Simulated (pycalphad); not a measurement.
All values are pycalphad results on the COST 507 light-alloy database (1999) (1 atm), not direct measurements. These are 1990s assessments: newer ones move some temperatures and phases. Phase fractions are per mole of atoms.

Question: Give the equilibrium state of Zn-10.1Al (wt.%) at 257 °C.

Answer: HCP_ZN, fraction 0.771, with 0.54 Al wt.%; FCC_A1, fraction 0.229, with 77.1 Al wt.%.

Question: Give the equilibrium state of Zn-10.1Al (wt.%) at 417 °C.

Answer: LIQUID, fraction 0.901, with 8.7 Al wt.%; FCC_A1, fraction 0.099, with 25.3 Al wt.%.

FCC_A1 is fcc; HCP_ZN is hcp (Zn).
